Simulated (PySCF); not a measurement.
Gas-phase reaction: CH2F + CF3 = CH2FCF3

Method: PySCF energies plus ideal-gas RRHO corrections (1 bar). † marks an energy on the PBE0/def2-TZVP geometry and frequencies; other levels use their own. MP2 and CCSD(T) freeze the core. 6-31G* has spherical d functions here. Open shells (unrestricted): CH2F (multiplicity 2), CF3 (multiplicity 2); the rest are closed-shell singlets. B3LYP is the form with VWN-RPA correlation. CH2F: computed as isolated molecules; such fragments, hydroxides, amides, oligomers or adducts are transient or little studied in the gas. MP2 isn't extrapolated to the basis-set limit; its ΔH°(298 K) is -412.5 kJ in def2-SVP and -416.8 kJ in def2-TZVPP. CCSD(T) isn't extrapolated to the basis-set limit; its ΔH°(298 K) is -403.2 kJ in def2-SVP and -404.6 kJ in def2-TZVPP. The harmonic model lacks anharmonicity and excited electronic states, which grow with temperature; levels with a mode under 35 cm⁻¹ are left out. Internal rotation in CH2FCF3 is treated as a harmonic vibration of one conformer, which makes the entropy rough.

```csv
level,"ΔE electronic, kJ","ΔH°(298 K), kJ","ΔS°(298 K), J/K","ΔG°(1800 K), kJ"
B3LYP/6-31G*,-410,-392,-183,-70
B3LYP/def2-TZVP†,-389,-371,-184,-47
BLYP/def2-TZVP†,-373,-356,-184,-31
CCSD(T)/def2-SVP†,-421,-403,-184,-78
HF/def2-TZVP†,-310,-293,-184,32
M06-2X/def2-TZVP†,-425,-407,-184,-83
MP2/def2-TZVPP†,-434,-417,-184,-92
PBE0/def2-QZVP†,-401,-383,-184,-59
PBE0/def2-TZVP,-403,-385,-184,-61
```
ΔH° is lowest at MP2/def2-TZVPP† and highest at HF/def2-TZVP†. No reference value is set beside these.
